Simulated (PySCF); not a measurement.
Gas-phase reaction: 2 (H2SiO)3 + 3 Si(OH)4 = 6 SiO(OH)2 + 3 SiH4

Computed with PySCF and rigid-rotor harmonic-oscillator thermochemistry at 1 bar. † marks an energy on the PBE0/def2-TZVP geometry and frequencies; other levels use their own. CCSD(T) freezes the core. All species are closed-shell singlets. (H2SiO)3, SiO(OH)2: computed as isolated molecules; such fragments, hydroxides, amides, oligomers or adducts are transient or little studied in the gas. CCSD(T) isn't extrapolated to the basis-set limit. The harmonic model lacks anharmonicity and excited electronic states, which grow with temperature; levels with a mode under 35 cm⁻¹ are left out. Internal rotation in Si(OH)4, SiO(OH)2 is treated as a harmonic vibration of one conformer, which makes the entropy rough. Soft modes under 120 cm⁻¹ make the harmonic entropy rough for (H2SiO)3.

ΔH° and ΔS° at 298 K: CCSD(T)/def2-SVP† 1623 kJ, 673 J/K; HF/def2-TZVP† 1807 kJ, 673 J/K; PBE/def2-SVP 1489 kJ, 664 J/K.

**Question.** With the heat capacities included, give log10 K (1 bar) at 600, 1000, 1400, 1600, 2000 K from CCSD(T)/def2-SVP†, HF/def2-TZVP†, PBE/def2-SVP.

**Answer.** 
| T (K) | CCSD(T)/def2-SVP† | HF/def2-TZVP† | PBE/def2-SVP |
|---|---|---|---|
| 600 | -106.4 | -122.4 | -95.2 |
| 1000 | -50.6 | -60.2 | -44.1 |
| 1400 | -27.1 | -33.9 | -22.5 |
| 1600 | -19.8 | -25.8 | -15.9 |
| 2000 | -9.8 | -14.6 | -6.7 |
